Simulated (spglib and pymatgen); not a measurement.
Space group Immm (No. 71); a = 5.396 Å, b = 7.090 Å, c = 12.039 Å, α = 90.00°, β = 90.00°, γ = 90.00°

```csv
atom,site,symmetry,x,y,z
Cs,4j,mm2,0.0000,0.5000,0.1712
Fe,4e,2mm,0.2498,0.0000,0.0000
S,4h,m2m,0.5000,0.2448,0.0000
S,4i,mm2,0.0000,0.0000,0.1455
```

Problem. Decompose the zone-centre vibrations into irreducible representations and say which are IR or Raman active.

Solution. Point group mmm, 8 atoms in the primitive cell, 24 modes. Γ = 4Ag + 2B1g + 3B2g + 3B3g + 4B1u + 4B2u + 4B3u. Acoustic: B1u + B2u + B3u. IR active: 3B1u + 3B2u + 3B3u. Raman active: 4Ag + 2B1g + 3B2g + 3B3g. Silent: none. (Labels as in phonopy's character tables, standard setting.)

Structure: Materials Project mp-505632, relaxed with DFT. (spglib and pymatgen; tolerance 0.01 Å.)
